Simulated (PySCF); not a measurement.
Gas-phase reaction: SO₂ + H₂O → H₂S + 3 O

Energies from PySCF (xtb for GFN2), thermal terms from the rigid-rotor harmonic-oscillator model, ideal gas at 1 bar. 'Table' is the NASA 1993 thermochemical table (part measured, part estimated). † marks an energy on the PBE0/def2-TZVP geometry and frequencies; other levels use their own. MP2 freezes the core. 6-31G* has spherical d functions here. Open shells (unrestricted): O (multiplicity 3); the rest are closed-shell singlets. GFN2 has no spin-polarisation term. Spin-orbit splitting is ignored; it lowers the true energy and changes the entropy of O. B3LYP is the form with VWN-RPA correlation. MP2 isn't extrapolated to the basis-set limit.

```
level               ΔH°(298 K), kJ
------------------  --------------
table                       1265.7
B3LYP/6-31G*                1098.3
GFN2-xTB                    2281.9
MP2/def2-TZVPP†             1311.1
PBE/def2-SVP                1255.0
PBE0/def2-QZVP†                [?]
PBE0/def2-SVP†                 [?]
PBE0/def2-TZVP                 [?]
r2SCAN/def2-TZVP†              [?]
LDA/def2-TZVP†              1606.9
ωB97M-V/def2-TZVP†          1233.2
```

Task: Some entries are withheld; supply them.

Result: 
- PBE0/def2-QZVP†, ΔH°(298 K), kJ: 1229.5
- PBE0/def2-SVP†, ΔH°(298 K), kJ: 1095.2
- PBE0/def2-TZVP, ΔH°(298 K), kJ: 1210.1
- r2SCAN/def2-TZVP†, ΔH°(298 K), kJ: 1248.3
